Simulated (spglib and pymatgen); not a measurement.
## Ca$_{2}$FeSbO$_{6}$ structure problem

```
CELL_PARAMETERS angstrom
      5.48652     0.00000     0.00000
      0.00000     5.62338     0.00000
     -5.46364     0.00000     7.83206
ATOMIC_POSITIONS crystal
  Ca 0.76290 0.05030 0.25060
  Ca 0.23710 0.94970 0.74940
  Ca 0.23710 0.55030 0.24940
  Ca 0.76290 0.44970 0.75060
  Fe 0.00000 0.50000 0.50000
  Fe 0.00000 0.00000 0.00000
  Sb 0.50000 0.50000 0.00000
  Sb 0.50000 0.00000 0.50000
  O  0.65560 0.03030 0.74790
  O  0.34440 0.96970 0.25210
  O  0.34440 0.53030 0.75210
  O  0.65560 0.46970 0.24790
  O  0.25160 0.20700 0.95100
  O  0.74840 0.79300 0.04900
  O  0.74840 0.70700 0.54900
  O  0.25160 0.29300 0.45100
  O  0.84290 0.29760 0.04750
  O  0.15710 0.70240 0.95250
  O  0.15710 0.79760 0.45250
  O  0.84290 0.20240 0.54750
```

Q: Compute the reciprocal basis b1, b2, b3 (a_i·b_j = 2π δ_ij).

A: rows in 1/Å:
```
1.1452  0.0000  0.7989
0.0000  1.1173  0.0000
0.0000  0.0000  0.8022
```

Zone volume 1.027 Å⁻³.

Q: How many irreducible k-points remain of a Γ-centred 5×4×3 mesh, with time reversal?

A: 24 of 60.

Coordinates from mp-20431 of the Materials Project (computed, not measured). (spglib and pymatgen; tolerance 0.01 Å.)
